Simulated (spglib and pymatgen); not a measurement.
MgSc structure problem

MgSc: cubic, a = 3.5964 Å, b = 3.5964 Å, c = 3.5964 Å, α = 90.00°, β = 90.00°, γ = 90.00°.

**Question.** Give the spacings of the planes (-1 1 3) and (-1 2 2) and the angle between them.

**Answer.** d(-1 1 3) = 1.084 Å, d(-1 2 2) = 1.199 Å, angle between normals 25.2°; both lie in the zone [-4 -1 -1].

**Question.** Give the spacings of the planes (201) and (1 2 -1) and the angle between them.

**Answer.** d(201) = 1.608 Å, d(1 2 -1) = 1.468 Å, angle between normals 79.5°; both lie in the zone [-2 3 4].

**Question.** Give the spacings of the planes (3 3 -1) and (3 -2 1) and the angle between them.

**Answer.** d(3 3 -1) = 0.825 Å, d(3 -2 1) = 0.961 Å, angle between normals 83.0°; both lie in the zone [1 -6 -15].

The structure is the DFT-relaxed one (GGA, GGA+U or r2SCAN) of Materials Project entry mp-1174. Worked out with spglib and pymatgen to 0.01 Å.
